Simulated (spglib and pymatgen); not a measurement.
```yaml
crystal:
  lattice:
    - [2.48204, 1.43301, 12.03854]
    - [-2.48204, 1.43301, 12.03854]
    - [0.00000, -2.86601, 12.03854]
  atoms:
    - { symbol: Y, position: [0.94873, 0.94873, 0.94873] }
    - { symbol: Y, position: [0.05127, 0.05127, 0.05127] }
    - { symbol: Y, position: [0.85212, 0.85212, 0.85212] }
    - { symbol: Y, position: [0.14788, 0.14788, 0.14788] }
    - { symbol: Co, position: [0.50000, 0.50000, 0.50000] }
    - { symbol: Co, position: [0.72102, 0.72102, 0.72102] }
    - { symbol: Co, position: [0.27898, 0.27898, 0.27898] }
    - { symbol: Co, position: [0.61168, 0.61168, 0.61168] }
    - { symbol: Co, position: [0.38832, 0.38832, 0.38832] }
    - { symbol: Co, position: [0.50000, 0.50000, 0.00000] }
    - { symbol: Co, position: [0.00000, 0.50000, 0.50000] }
    - { symbol: Co, position: [0.50000, 0.00000, 0.50000] }
    - { symbol: Co, position: [0.88991, 0.39130, 0.39130] }
    - { symbol: Co, position: [0.11009, 0.60870, 0.60870] }
    - { symbol: Co, position: [0.39130, 0.88991, 0.39130] }
    - { symbol: Co, position: [0.60870, 0.11009, 0.60870] }
    - { symbol: Co, position: [0.39130, 0.39130, 0.88991] }
    - { symbol: Co, position: [0.60870, 0.60870, 0.11009] }
```

### Question
Give the reciprocal lattice vectors (with 2π) and the volume of the Brillouin zone.

### Answer
rows in 1/Å:
```
 1.2657   0.7308   0.1740
-1.2657   0.7308   0.1740
 0.0000  -1.4615   0.1740
```

Zone volume 0.9655 Å⁻³.

### Question
Reduce the Γ-centred 6×6×6 Monkhorst–Pack mesh by symmetry and time reversal: how many points are left?

### Answer
32 of 216.

### Question
Which high-symmetry points and path would a band plot use?

### Answer
One answer among several that fit: the path of Hinuma et al. (seekpath, lattice type hR1): Γ–T, T–H_2, H_0–L, L–Γ, Γ–S_0, S_2–F, F–Γ.

```json
[
 {"point": "Γ", "k1": "0.0000", "k2": "0.0000", "k3": "0.0000"},
 {"point": "T", "k1": "0.5000", "k2": "0.5000", "k3": "0.5000"},
 {"point": "H_2", "k1": "0.8239", "k2": "0.1761", "k3": "0.5000"},
 {"point": "H_0", "k1": "0.5000", "k2": "-0.1761", "k3": "0.1761"},
 {"point": "L", "k1": "0.5000", "k2": "0.0000", "k3": "0.0000"},
 {"point": "S_0", "k1": "0.3381", "k2": "-0.3381", "k3": "0.0000"},
 {"point": "S_2", "k1": "0.6619", "k2": "0.0000", "k3": "0.3381"},
 {"point": "F", "k1": "0.5000", "k2": "0.0000", "k3": "0.5000"}
]
```

Structure: Materials Project mp-1188333, relaxed with DFT. By spglib and pymatgen, symprec 0.01 Å.
